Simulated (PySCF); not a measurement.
Gas-phase reaction: InCl + F = InF + Cl

Computed with PySCF and rigid-rotor harmonic-oscillator thermochemistry at 1 bar. † marks an energy on the PBE0/def2-TZVP geometry and frequencies; other levels use their own. MP2 and CCSD(T) freeze the core. Open shells (unrestricted): F (multiplicity 2, electronic degeneracy 6), Cl (multiplicity 2, electronic degeneracy 6); the rest are closed-shell singlets. Spin-orbit splitting is ignored; it lowers the true energy and changes the entropy of F, Cl. In: scalar-relativistic def2 core potential, no spin-orbit coupling. MP2 isn't extrapolated to the basis-set limit; its ΔH°(298 K) is -101.4 kJ in def2-SVP and -101.1 kJ in def2-TZVPP. CCSD(T) isn't extrapolated to the basis-set limit; its ΔH°(298 K) is -85.8 kJ in def2-SVP and -89.9 kJ in def2-TZVPP. The harmonic model lacks anharmonicity and excited electronic states, which grow with temperature; levels with a mode under 35 cm⁻¹ are left out.

ΔH° and ΔS° at 298 K: CCSD(T)/def2-TZVPP† -90 kJ, -4 J/K; HF/def2-TZVP† -23 kJ, -4 J/K; MP2/def2-SVP† -101 kJ, -4 J/K; PBE/def2-SVP -97 kJ, -4 J/K; PBE/def2-TZVP† -104 kJ, -4 J/K; PBE0/def2-SVP† -71 kJ, -4 J/K.

Problem. With the heat capacities included, give log10 K (1 bar) at 500, 600, 800, 1400, 2500 K from CCSD(T)/def2-TZVPP†, HF/def2-TZVP†, MP2/def2-SVP†, PBE/def2-SVP, PBE/def2-TZVP†, PBE0/def2-SVP†.

Solution. 
```tsv
T (K)	CCSD(T)/def2-TZVPP†	HF/def2-TZVP†	MP2/def2-SVP†	PBE/def2-SVP	PBE/def2-TZVP†	PBE0/def2-SVP†
500	9.2	2.2	10.4	9.9	10.7	7.2
600	7.6	1.8	8.6	8.2	8.9	5.9
800	5.6	1.3	6.4	6.1	6.6	4.4
1400	3.1	0.6	3.5	3.3	3.6	2.4
2500	1.6	0.2	1.8	1.7	1.9	1.2
```
